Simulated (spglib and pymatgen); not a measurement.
## Tm$_{6}$CoBi$_{2}$ in P-62m

Space group P-62m (No. 189); a = b = 8.205 Å, c = 4.086 Å, α = β = 90.00°, γ = 120.00°

```
atom  site  symmetry       x       y       z
----  ----  --------  ------  ------  ------
Tm      3g       m2m  0.3902  0.3902  0.5000
Tm      3f       m2m  0.0000  0.2335  0.0000
Co      1b      -62m  0.0000  0.0000  0.5000
Bi      2c      -6..  0.3333  0.6667  0.0000
```

The cell is strained by +2 % along [001]; perpendicular directions and fractional coordinates are kept.

Problem. What space group results, and how do the sites split?

Solution. Hexagonal, point group -6m2 (order 12, from 12), Pearson symbol hP9. Geometry alone; nothing is said of energy. Sites in one of the equivalent settings:

Space group P-62m (No. 189); a = b = 8.2054 Å, c = 4.1678 Å, α = β = 90.00°, γ = 120.00°

```csv
atom,site,symmetry,x,y,z
Tm,3g,m2m,0.3902,0.3902,0.5000
Tm,3f,m2m,0.0000,0.2335,0.0000
Co,1b,-62m,0.0000,0.0000,0.5000
Bi,2c,-6..,0.3333,0.6667,0.0000
```

Coordinates from mp-569871 of the Materials Project (computed, not measured). By spglib and pymatgen, symprec 0.01 Å.
